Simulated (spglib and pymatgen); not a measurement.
**TbAl$_{3}$ structure problem**

This cell was written in a non-standard basis with a shifted origin.

```yaml
crystal:
  lattice:
    - [-12.33787, 0.32191, 1.59805]
    - [-10.44823, -7.20884, -5.56118]
    - [-11.15774, -5.50656, 0.25071]
  atoms:
    - { symbol: Al, position: [0.27532, 0.66181, 0.55236] }
    - { symbol: Al, position: [0.91016, 0.97923, 0.99678] }
    - { symbol: Al, position: [0.86632, 0.73510, 0.48722] }
    - { symbol: Al, position: [0.82872, 0.46152, 0.99678] }
    - { symbol: Al, position: [0.09274, 0.59831, 0.99678] }
    - { symbol: Al, position: [0.83090, 0.21739, 0.44120] }
    - { symbol: Al, position: [0.35676, 0.22554, 0.50634] }
    - { symbol: Al, position: [0.91016, 0.53481, 0.44120] }
    - { symbol: Al, position: [0.59274, 0.59831, 0.49678] }
    - { symbol: Al, position: [0.27532, 0.21739, 0.99678] }
    - { symbol: Al, position: [0.09274, 0.09831, 0.49678] }
    - { symbol: Al, position: [0.35458, 0.97923, 0.55236] }
    - { symbol: Al, position: [0.82872, 0.97108, 0.48722] }
    - { symbol: Al, position: [0.35676, 0.73510, 0.99678] }
    - { symbol: Al, position: [0.31916, 0.46152, 0.50634] }
    - { symbol: Tb, position: [0.33132, 0.96759, 0.99678] }
    - { symbol: Tb, position: [0.59274, 0.09831, 0.99678] }
    - { symbol: Tb, position: [0.85417, 0.22902, 0.99678] }
    - { symbol: Tb, position: [0.39300, 0.49843, 0.99678] }
    - { symbol: Tb, position: [0.79249, 0.69818, 0.99678] }
```

Question: What is the symmetry of this crystal? Give space group, standard cell and sites.

Answer: Trigonal, point group -3m, Pearson symbol hR20; the primitive cell holds 20 atoms. Sites, in one of the equivalent choices of origin:

Space group R-3m, hexagonal axes (No. 166); a = 6.0975 Å, b = 6.0975 Å, c = 35.8104 Å, α = 90.00°, β = 90.00°, γ = 120.00°

```json
[
 {"atom": "Tb", "site": "3a", "symmetry": "-3m", "x": "0.0000", "y": "0.0000", "z": "0.0000"},
 {"atom": "Tb", "site": "6c", "symmetry": "3m", "x": "0.0000", "y": "0.0000", "z": "0.1307"},
 {"atom": "Tb", "site": "6c", "symmetry": "3m", "x": "0.0000", "y": "0.0000", "z": "0.4001"},
 {"atom": "Al", "site": "9e", "symmetry": ".2/m", "x": "0.0000", "y": "0.5000", "z": "0.0000"},
 {"atom": "Al", "site": "18h", "symmetry": ".m", "x": "0.5032", "y": "0.0064", "z": "0.1336"},
 {"atom": "Al", "site": "18h", "symmetry": ".m", "x": "0.3704", "y": "0.1852", "z": "0.0661"}
]
```

The structure is the DFT-relaxed one (GGA, GGA+U or r2SCAN) of Materials Project entry mp-1189958. Analysis: spglib and pymatgen, 0.01 Å.
